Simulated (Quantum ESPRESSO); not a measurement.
# Worked example: self-consistent single point of Si (Fd-3m, 2 atoms in the cell) in Quantum ESPRESSO

Method: PBE, PseudoDojo standard norm-conserving (PBE) pseudopotentials (plane waves; Quantum ESPRESSO).

Input:

```fortran
&control
 calculation = 'scf'
 prefix = 'run'
 outdir = './tmp/'
 pseudo_dir = './'
 tprnfor = .true.
 tstress = .true.
/
&system
 ibrav = 2
 celldm(1) = 10.26310258
 nat = 2
 ntyp = 1
 ecutwfc = 40
 occupations = 'smearing'
 smearing = 'fd'
 degauss = 0.000734986
/
&electrons
 conv_thr = 1.0d-8
 mixing_beta = 0.3
/
ATOMIC_SPECIES
Si    28.0850  Si.upf
ATOMIC_POSITIONS crystal
Si    0.00000000    0.00000000    0.00000000
Si    0.25000000    0.25000000    0.25000000
K_POINTS automatic
7 7 7  0 0 0
```

Log, with long lists cut:

```
     G-vector sticks info
     --------------------
     sticks:   dense  smooth     PW     G-vecs:    dense   smooth      PW
     Sum         583     583    187                 9257     9257    1639

     bravais-lattice index     =            2
     lattice parameter (alat)  =      10.2631  a.u.
     unit-cell volume          =     270.2564 (a.u.)^3
     number of atoms/cell      =            2
     number of atomic types    =            1
     number of electrons       =         8.00
     number of Kohn-Sham states=            8
     kinetic-energy cutoff     =      40.0000  Ry
     charge density cutoff     =     160.0000  Ry
     scf convergence threshold =      1.0E-08
     mixing beta               =       0.3000
     number of iterations used =            8  plain     mixing
     Exchange-correlation= PBE
                           (   1   4   3   4   0   0   0)

     crystal axes: (cart. coord. in units of alat)
               a(1) = (  -0.500000   0.000000   0.500000 )
               a(2) = (   0.000000   0.500000   0.500000 )
               a(3) = (  -0.500000   0.500000   0.000000 )

     reciprocal axes: (cart. coord. in units 2 pi/alat)
               b(1) = ( -1.000000 -1.000000  1.000000 )
               b(2) = (  1.000000  1.000000  1.000000 )
               b(3) = ( -1.000000  1.000000 -1.000000 )

     ./Si.upf
     Pseudo is Norm-conserving + core correction, Zval =  4.0
     Using radial grid of 1510 points,  6 beta functions with:

     atomic species   valence    mass     pseudopotential
     Si                4.00    28.08500     Si( 1.00)

     48 Sym. Ops., with inversion, found (24 have fractional translation)

   Cartesian axes

     site n.     atom                  positions (alat units)
         1        Si     tau(   1) = (   0.0000000   0.0000000   0.0000000  )
         2        Si     tau(   2) = (  -0.2500000   0.2500000   0.2500000  )

     number of k points=    20  Fermi-Dirac smearing, width (Ry)=  0.0007
                       cart. coord. in units 2pi/alat
        k(    1) = (   0.0000000   0.0000000   0.0000000), wk =   0.0058309
        k(    2) = (  -0.1428571   0.1428571  -0.1428571), wk =   0.0466472
        k(    3) = (  -0.2857143   0.2857143  -0.2857143), wk =   0.0466472
   [... 17 lines left out ...]

     Dense  grid:     9257 G-vectors     FFT dimensions: (  32,  32,  32)

     Initial potential from superposition of free atoms

     starting charge       7.9988, renormalised to       8.0000

     Self-consistent Calculation

     iteration #  1     ecut=    40.00 Ry     beta= 0.30
     Davidson diagonalization with overlap
     ethr =  1.00E-02,  avg # of iterations =  4.5

     Threshold (ethr) on eigenvalues was too large:
     Diagonalizing with lowered threshold

     Davidson diagonalization with overlap
     ethr =  6.60E-04,  avg # of iterations =  1.4

     total energy              =     -16.92821851 Ry
     estimated scf accuracy    <       0.05634626 Ry

     iteration #  2     ecut=    40.00 Ry     beta= 0.30
     Davidson diagonalization with overlap
     ethr =  7.04E-04,  avg # of iterations =  1.0

     total energy              =     -16.92287640 Ry
     estimated scf accuracy    <       0.02380072 Ry

     iteration #  3     ecut=    40.00 Ry     beta= 0.30
     Davidson diagonalization with overlap
     ethr =  2.98E-04,  avg # of iterations =  1.4

     total energy              =     -16.92411053 Ry
     estimated scf accuracy    <       0.00030519 Ry

   [... 2 blocks of this kind left out ...]

     iteration #  6     ecut=    40.00 Ry     beta= 0.30
     Davidson diagonalization with overlap
     ethr =  2.60E-09,  avg # of iterations =  2.9

     total energy              =     -16.92415252 Ry
     estimated scf accuracy    <       0.00000011 Ry

     iteration #  7     ecut=    40.00 Ry     beta= 0.30
     Davidson diagonalization with overlap
     ethr =  1.43E-09,  avg # of iterations =  1.9

     End of self-consistent calculation

          k = 0.0000 0.0000 0.0000 (  1139 PWs)   bands (ev):

    -5.7321   6.2312   6.2312   6.2312   8.7858   8.7858   8.7858   9.5697

          k =-0.1429 0.1429-0.1429 (  1173 PWs)   bands (ev):

    -5.4661   4.2954   5.8728   5.8728   8.6604   9.3083   9.3083  11.2388

   [... 18 blocks of this kind left out ...]

     the Fermi energy is     6.5553 ev

!    total energy              =     -16.92415253 Ry
     estimated scf accuracy    <          1.3E-09 Ry
     smearing contrib. (-TS)   =      -0.00000000 Ry
     internal energy E=F+TS    =     -16.92415253 Ry

     The total energy is F=E-TS. E is the sum of the following terms:
     one-electron contribution =       4.95872291 Ry
     hartree contribution      =       1.09742466 Ry
     xc contribution           =      -6.18444949 Ry
     ewald contribution        =     -16.79585061 Ry

     convergence has been achieved in   7 iterations

     Forces acting on atoms (cartesian axes, Ry/au):

     atom    1 type  1   force =     0.00000000   -0.00000000   -0.00000000
     atom    2 type  1   force =    -0.00000000   -0.00000000    0.00000000

     Total force =     0.000000     Total SCF correction =     0.000000

          total   stress  (Ry/bohr**3)                   (kbar)     P=       19.51
   0.00013263  -0.00000000  -0.00000000           19.51       -0.00       -0.00
  -0.00000000   0.00013263   0.00000000           -0.00       19.51        0.00
  -0.00000000   0.00000000   0.00013263           -0.00        0.00       19.51

   JOB DONE.
```

The run converged in 7 iterations.

The starting cell has typed, rounded lattice constants, without a prior relaxation at this level.
